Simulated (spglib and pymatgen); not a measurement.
```cif
data_I10IrTb6
_chemical_formula_sum 'Tb6 Ir1 I10'
_space_group_name_H-M_alt 'P-1'
_space_group_IT_number 2
_space_group_name_Hall '-P 1'
_cell_length_a 7.72217
_cell_length_b 9.63837
_cell_length_c 9.75019
_cell_angle_alpha 107.477
_cell_angle_beta 97.142
_cell_angle_gamma 104.853
loop_
_space_group_symop_operation_xyz
  'x, y, z'
  '-x, -y, -z'
loop_
_atom_site_label
_atom_site_type_symbol
_atom_site_symmetry_multiplicity
_atom_site_Wyckoff_symbol
_atom_site_fract_x
_atom_site_fract_y
_atom_site_fract_z
_atom_site_occupancy
Tb1 Tb 2 i 0.35340 0.12750 0.16860 1
Tb2 Tb 2 i 0.97010 0.27940 0.08280 1
Tb3 Tb 2 i 0.11540 0.04170 0.75630 1
Ir1 Ir 1 a 0.00000 0.00000 0.00000 1
I1 I 2 i 0.35490 0.45600 0.27420 1
I2 I 2 i 0.78750 0.26280 0.35060 1
I3 I 2 i 0.45170 0.81330 0.09080 1
I4 I 2 i 0.26450 0.08990 0.46470 1
I5 I 2 i 0.08510 0.37140 0.81900 1
```

**Question.** Which lines does a powder of this crystal give with Cu Kα radiation (λ = 1.54184 Å)?

**Answer.** Simulated powder pattern, Cu Kα, λ = 1.54184 Å (kinematic, ideal powder, no thermal factors, no anomalous dispersion; the 30 strongest lines at most, above 1 %, up to 2θ = 90°):

| 2θ (°) | I/Imax (%) | hkl |
|---|---|---|
| 9.75 | 57 | (001) |
| 10.12 | 56 | (010) |
| 11.37 | 23 | (0 -1 1) |
| 12.15 | 22 | (100) |
| 13.19 | 7.1 | (1 -1 0) |
| 20.19 | 8.0 | (1 -2 0) |
| 24.65 | 10 | (-2 1 1) |
| 24.96 | 8.6 | (1 -2 2) |
| 24.99 | 8.2 | (1 2 -1) |
| 25.05 | 7.7 | (012) |
| 28.33 | 100 | (201) |
| 28.92 | 98 | (1 1 -3) |
| 29.27 | 93 | (1 -3 0) |
| 33.78 | 6.5 | (211) |
| 40.69 | 33 | (3 1 -2) |
| 40.91 | 31 | (3 -3 1) |
| 41.16 | 36 | (1 -1 4) |
| 41.46 | 33 | (-2 2 3) |
| 41.47 | 35 | (131) |
| 41.78 | 34 | (0 -4 3) |
| 50.54 | 14 | (-4 2 2) |
| 51.21 | 16 | (2 -4 4) |
| 51.29 | 20 | (2 4 -2)+(1 -1 5) |
| 51.41 | 18 | (024) |
| 58.60 | 9.5 | (402) |
| 59.93 | 10 | (2 2 -6) |
| 60.71 | 9.0 | (2 -6 0) |
| 66.99 | 6.4 | (3 -1 5) |
| 67.24 | 6.5 | (332) |
| 67.92 | 6.8 | (0 -2 7) |

The structure is the DFT-relaxed one (GGA, GGA+U or r2SCAN) of Materials Project entry mp-1105727. Analysis: spglib and pymatgen, 0.01 Å.
